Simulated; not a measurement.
Worked example: self-consistent single point of Ba (Im-3m, 1 atom in the cell) in the unnamed code

Computed with PBE, PAW files (plane waves; the unnamed code).

The input file:

Input for the unnamed code:
```yaml
crystal:
  lattice:
    - [-2.497450, 2.497450, 2.497450]
    - [2.497450, -2.497450, 2.497450]
    - [2.497450, 2.497450, -2.497450]
  atoms:
    - { symbol: Ba, position: [0.000000, 0.000000, 0.000000] }
basis:
  ecutwfc: 420.0 eV
kpoints:
  mp_grid: { grid: [9, 9, 9] }
hamiltonian:
  xc: pbe
  pseudopotentials: { paw: { folder: ./paw }, kind: paw }
scf:
  occupations: { method: gaussian, width: 0.1 eV }
output:
  forces: true
  eigenvalues: true
  stress: true
```

The program printed (abridged):

```
WARN dft: RAYON_NUM_THREADS=1 ignored (pool sized by the plan → 1); use --threads N
Pseudopotentials: kind: paw
Pseudopotential: Ba, paw, valence charge 10
Crystal: 1 atoms, lattice volume = 62.309 Å³
Basis set: ecut = 420 eV, 1205 PW (Γ), exchange–correlation on 60×60×60 points (8 copies of the dense FFT grid, shifted against one another)
Bands: 9, of which v1, the nominal top of the filled ones, is band 5 counted from 1 (4 counted from 0)
Symmetry: 48 space group operations
Space group: Im-3m (ITA 229), of the structure as read, at distance tolerance 4.0e-5 Å
k-points: 35 of 729
Initial density: superposition of atomic densities (chi_scale 0.1, normalization cell)
Initial wavefunctions: pseudopotential atomic-orbital guess
Eigensolver: davidson
Functional: x = pbe(κ = 0.804, μ = 0.2195149727645171), c = pbe(β = 0.06672455060314922)
SCF iter   1: F=—  HF=-5949.695408 eV  |F-HF|=—  |Δ(HF+E_count)|=         —  Δρ=4.93e-3  dr2=1.08e-2  ethr=3.10e-3  ⟨swp⟩=7.1  Hψ=2884  notcnv=0
all-band conjugate gradients solve this SCF's bands
preconditioner: auto → none
SCF iter   2: F=—  HF=-5949.699875 eV  |F-HF|=—  |Δ(HF+E_count)|=   4.47e-3  Δρ=2.41e-3  dr2=2.72e-3  ethr=1.08e-4  ⟨swp⟩=1.2  Hψ=605  notcnv=0
SCF iter   3: F=—  HF=-5949.702198 eV  |F-HF|=—  |Δ(HF+E_count)|=   2.32e-3  Δρ=2.17e-4  dr2=3.40e-5  ethr=2.72e-5  ⟨swp⟩=2.1  Hψ=380  notcnv=0
SCF iter   4: F=—  HF=-5949.702217 eV  |F-HF|=—  |Δ(HF+E_count)|=   1.87e-5  Δρ=3.99e-5  dr2=9.80e-7  ethr=3.40e-7  ⟨swp⟩=2.9  Hψ=495  notcnv=0
SCF iter   5: F=-5949.702217 eV  HF=-5949.702217 eV  |F-HF|=4.79e-9  |Δ(HF+E_count)|=   1.26e-7  Δρ=4.75e-6  dr2=1.06e-8  ethr=1.00e-9  ⟨swp⟩=7.1  Hψ=1982  notcnv=0
SCF 1 converged in 5 iterations: F = -5949.702217 eV  dr2 = 1.06e-8
SCF converged after 5 iterations
Stability not checked: this state was not tested for a lower state beside it, because too few of the mixer's solves of this state at the end of the SCF gave a …
Free energy (F): -5949.702217 eV
Harris-Foulkes:  -5949.702217 eV  (|F-HF|=4.79e-9)
Internal energy: -5949.695132 eV  (E = F + TS)
E sigma→0 (E₀):  -5949.698675 eV
Entropy (-TS):   -0.007084 eV (-7.084 meV/atom)
Fermi energy:    5.944952 eV
--- Per-component energies (eV) ---
  E_band       = -83.799510
  E_kinetic    = 157.075200
  E_local      = -401.095424  (includes V_loc(G=0)·N_el)
  E_nonlocal   = 93.251739
  E_hartree    = 117.248833
  E_xc         = -196.185752
  E_vxc        = -125.507211  (∫ρ·V_xc dr)
  E_paw        = -5195.417948  (= ΣΔE_a)
  E_vpaw       = -42.022082  (= ΣTr[D̂ρ^β])
  E_aug_tail   = -0.000002  (compensation charges beyond the density's cutoff)
  E_ewald      = -524.571778
  E_smearing   = -0.007084  (= −TS)
  E_closure    = -0.000000  (closes the sum)
  Σ components = -5949.702217   (vs F -5949.702217, Δ=0.00e0)
--- Forces (eV/Å), atoms counted from 1 ---
  atom   1  Ba     0.00000000    -0.00000000    -0.00000000
  max |Σ_I F_I| component: 7.23e-31 eV/Å
--- Stress (GPa, compression-positive) ---
        0.154542       0.000000      -0.000000
        0.000000       0.154542       0.000000
        0.000000      -0.000000       0.154542
  P = ⅓ Tr σ = 0.1545 GPa (1.545 kbar)
  The stress holds the Pulay correction. Without it, at fixed plane waves, as pw.x and ABINIT print it: P = 0.1499 GPa
--- Band table (eV; the first three rows and the last of 35) ---
  k-point 0: bands = ["-22.9222", "-7.8641", "-7.8641", "-7.8641", "3.1833", "7.7803", "7.7803", "7.7803", "9.1950"]
  k-point 1: bands = ["-22.9169", "-7.9239", "-7.8824", "-7.8644", "3.4143", "7.5860", "7.6463", "8.0046", "8.8965"]
  k-point 2: bands = ["-22.9035", "-8.0701", "-7.9284", "-7.8654", "4.0211", "7.1829", "7.1935", "8.6543", "8.8682"]
  k-point 34: bands = ["-22.8451", "-8.1949", "-8.1841", "-8.1841", "5.4398", "5.4534", "9.4693", "9.4693", "9.7348"]
```

The run converged in 5 iterations.

The starting cell has typed, rounded lattice constants, without a prior relaxation at this level. Its lattice was rescaled by up to half a per cent. The unnamed code's pressure includes its estimate of the finite-basis (Pulay) stress.
